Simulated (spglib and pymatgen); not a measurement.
Space group P2₁/c (No. 14); a = 5.0377 Å, b = 8.3313 Å, c = 8.7174 Å, α = γ = 90.00°, β = 120.78°

| atom | site | symmetry | x | y | z |
|---|---|---|---|---|---|
| Co | 4e | 1 | 0.5194 | 0.3607 | 0.1143 |
| Co | 2b | -1 | 0.5000 | 0.5000 | 0.5000 |
| P | 4e | 1 | 0.1555 | 0.1943 | 0.1957 |
| O | 4e | 1 | 0.3118 | 0.0795 | 0.3567 |
| O | 4e | 1 | 0.2185 | 0.1423 | 0.0493 |
| O | 4e | 1 | 0.8074 | 0.1952 | 0.1259 |
| O | 4e | 1 | 0.3033 | 0.3634 | 0.2541 |

### Question
Generate every atomic position in the conventional cell.

### Answer
26 atoms, in fractional coordinates:

| atom | x | y | z |
|---|---|---|---|
| Co | 0.4806 | 0.6393 | 0.8857 |
| Co | 0.4806 | 0.8607 | 0.3857 |
| Co | 0.5194 | 0.1393 | 0.6143 |
| Co | 0.5194 | 0.3607 | 0.1143 |
| Co | 0.5000 | 0.0000 | 0.0000 |
| Co | 0.5000 | 0.5000 | 0.5000 |
| P | 0.1555 | 0.1943 | 0.1957 |
| P | 0.1555 | 0.3057 | 0.6957 |
| P | 0.8445 | 0.6943 | 0.3043 |
| P | 0.8445 | 0.8057 | 0.8043 |
| O | 0.3118 | 0.0795 | 0.3567 |
| O | 0.3118 | 0.4205 | 0.8567 |
| O | 0.6882 | 0.5795 | 0.1433 |
| O | 0.6882 | 0.9205 | 0.6433 |
| O | 0.2185 | 0.1423 | 0.0493 |
| O | 0.2185 | 0.3577 | 0.5493 |
| O | 0.7815 | 0.6423 | 0.4507 |
| O | 0.7815 | 0.8577 | 0.9507 |
| O | 0.1926 | 0.6952 | 0.3741 |
| O | 0.1926 | 0.8048 | 0.8741 |
| O | 0.8074 | 0.1952 | 0.1259 |
| O | 0.8074 | 0.3048 | 0.6259 |
| O | 0.3033 | 0.1366 | 0.7541 |
| O | 0.3033 | 0.3634 | 0.2541 |
| O | 0.6967 | 0.6366 | 0.7459 |
| O | 0.6967 | 0.8634 | 0.2459 |

Coordinates from mp-19264 of the Materials Project (computed, not measured). (spglib and pymatgen; tolerance 0.01 Å.)
